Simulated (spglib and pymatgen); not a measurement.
## Sc₂InCu₂: one structure

Sc$_{2}$InCu$_{2}$: tetragonal, a = 7.1746 Å, b = 7.1746 Å, c = 3.4908 Å, α = 90.00°, β = 90.00°, γ = 90.00°.

Problem. Compute d for (321) and (3 -1 3) and their interplanar angle.

Solution. d(321) = 1.729 Å, d(3 -1 3) = 1.035 Å, angle between normals 46.8°; both lie in the zone [7 -6 -9].

Problem. Give the spacings of the planes (-1 -1 2) and (130) and the angle between them.

Solution. d(-1 -1 2) = 1.650 Å, d(130) = 2.269 Å, angle between normals 106.9°; both lie in the zone [-3 1 -1].

Problem. Give the spacings of the planes (013) and (0 2 -1) and the angle between them.

Solution. d(013) = 1.149 Å, d(0 2 -1) = 2.502 Å, angle between normals 126.6°; both lie in the zone [-1 0 0].

Coordinates from mp-1078544 of the Materials Project (computed, not measured). Analysis: spglib and pymatgen, 0.01 Å.
